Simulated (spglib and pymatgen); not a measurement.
Simulated powder pattern, Fe Kα, λ = 1.93735 Å (kinematic, ideal powder, no thermal factors, no anomalous dispersion; the 14 strongest lines at most, above 1 %, up to 2θ = 90°):

| 2θ (°) | I/Imax (%) |
|---|---|
| 20.33 | 4.2 |
| 22.30 | 8.4 |
| 31.74 | 100 |
| 36.81 | 44 |
| 39.13 | 3.3 |
| 47.47 | 4.5 |
| 53.04 | 36 |
| 63.14 | 35 |
| 64.73 | 4.1 |
| 66.30 | 8.7 |
| 78.32 | 5.0 |
| 85.53 | 3.2 |
| 86.96 | 13 |
| 89.82 | 10 |

**Question.** To which candidate does the pattern belong?
(A) CrI2, Cmc2₁ (No. 36), a = 3.9512 Å, b = 8.0419 Å, c = 14.6575 Å, α = β = γ = 90.00°
(B) ErSi2, P6/mmm (No. 191), a = b = 4.0701 Å, c = 3.8615 Å, α = β = 90.00°, γ = 120.00°
(C) BaSi2, Pnma (No. 62), a = 9.0269 Å, b = 6.7873 Å, c = 11.6451 Å, α = β = γ = 90.00°
(D) SiI4, Pa-3 (No. 205), a = b = c = 12.2723 Å, α = β = γ = 90.00°

**Answer.** D, SiI4, Pa-3 (No. 205), a = b = c = 12.2723 Å, α = β = γ = 90.00°

Other candidates: CrI2, DFT-relaxed, Materials Project mp-567687; ErSi2, DFT-relaxed, Materials Project mp-2145; BaSi2, DFT-relaxed, Materials Project mp-1477.

Coordinates from mp-635441 of the Materials Project (computed, not measured). (spglib and pymatgen; tolerance 0.01 Å.)
